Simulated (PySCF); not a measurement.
Cartesian coordinates (Å):
```xyz
3

Al    -0.0008     0.5493     0.0000
H     -1.3700    -0.2767     0.0000
H      1.3709    -0.2726     0.0000
```
Charge 0, spin multiplicity 2.

### Question
Give the dipole moment, total energy and highest occupied spin orbital at the level TPSSh-D3(BJ)/def2-TZVP // B3LYP-D3(BJ)/def2-TZVP in PySCF 2.14.0.

### Answer

The dipole moment is 0.42 D and the total energy is -6628.29 eV. The highest occupied spin orbital comes out as -5.17 eV.
